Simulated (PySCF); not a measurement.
Gas-phase reaction: CH3CF3 + 3 HF → 3 F2 + C2H6

Method: PySCF energies plus ideal-gas RRHO corrections (1 bar). † marks an energy on the PBE0/def2-TZVP geometry and frequencies; other levels use their own. All species are closed-shell singlets.

BLYP/def2-TZVP† gives ΔH°(298 K) = 1348 kJ.

What do PBE/def2-SVP, ωB97X-V/def2-TZVP†, LDA/def2-TZVP† give?

PBE/def2-SVP: 1342 kJ; ωB97X-V/def2-TZVP†: 1450 kJ; LDA/def2-TZVP†: 1478 kJ. For scale, ΔH°(298 K) is 1348 kJ at this level, 1464 kJ at ωB97M-V/def2-TZVP†, and runs from 1048 to 1604 kJ over the 20 levels computed.
